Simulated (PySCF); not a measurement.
Gas-phase reaction: BF3.NH3 + HF → H2BNH2 + 4 F

Method: PySCF energies plus ideal-gas RRHO corrections (1 bar). † marks an energy on the PBE0/def2-TZVP geometry and frequencies. Open shells (unrestricted): F (multiplicity 2); the rest are closed-shell singlets. Spin-orbit splitting is ignored; it lowers the true energy and changes the entropy of F. Adducts (BF3.NH3) have no counterpoise correction, and HF, PBE, BLYP, B3LYP and PBE0 lack dispersion. BF3.NH3, H2BNH2: computed as isolated molecules; such fragments, hydroxides, amides, oligomers or adducts are transient or little studied in the gas.

ωB97X-V/def2-TZVP† gives ΔH°(298 K) = 1731 kJ.

Problem. What do HF/def2-TZVP†, r2SCAN/def2-TZVP†, BLYP/def2-TZVP† give?

Solution. HF/def2-TZVP†: 1227 kJ; r2SCAN/def2-TZVP†: 1746 kJ; BLYP/def2-TZVP†: 1727 kJ. For scale, ΔH°(298 K) is 1731 kJ at this level, 1744 kJ at ωB97M-V/def2-TZVP†, and runs from 1195 to 2106 kJ over the 20 levels computed.
